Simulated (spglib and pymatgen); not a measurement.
Simulated powder pattern, Fe Kα, λ = 1.93735 Å (kinematic, ideal powder, no thermal factors, no anomalous dispersion; the 14 strongest lines at most, above 1 %, up to 2θ = 90°):

```tsv
2θ (°)	I/Imax (%)
24.86	16
26.68	21
31.46	45
33.62	100
37.61	57
39.02	78
39.80	28
40.01	28
40.82	50
45.16	30
49.06	18
58.48	17
60.08	18
80.97	19
```

Q: Which structure gives this pattern?
A. BaMoSeO6, P2₁/c (No. 14), a = 6.3752 Å, b = 10.3511 Å, c = 8.5648 Å, α = γ = 90.00°, β = 94.82°
B. CoH6(SeO4)2, P2₁/c (No. 14), a = 7.2161 Å, b = 7.0053 Å, c = 8.4550 Å, α = γ = 90.00°, β = 118.54°
C. Ca3Co(SeO3)4, I4₁/a, origin choice 1 (No. 88), a = b = 7.7043 Å, c = 22.8276 Å, α = β = γ = 90.00°
D. BaCo(SeO3)2, Pnma (No. 62), a = 15.3442 Å, b = 5.5556 Å, c = 7.3481 Å, α = β = γ = 90.00°

A: D, BaCo(SeO3)2, Pnma (No. 62), a = 15.3442 Å, b = 5.5556 Å, c = 7.3481 Å, α = β = γ = 90.00°

Other candidates: CoH6(SeO4)2, DFT-relaxed, Materials Project mp-744574; Ca3Co(SeO3)4, DFT-relaxed, Materials Project mp-561911; BaMoSeO6, DFT-relaxed, Materials Project mp-556779.

Coordinates from mp-567548 of the Materials Project (computed, not measured). Worked out with spglib and pymatgen to 0.01 Å.
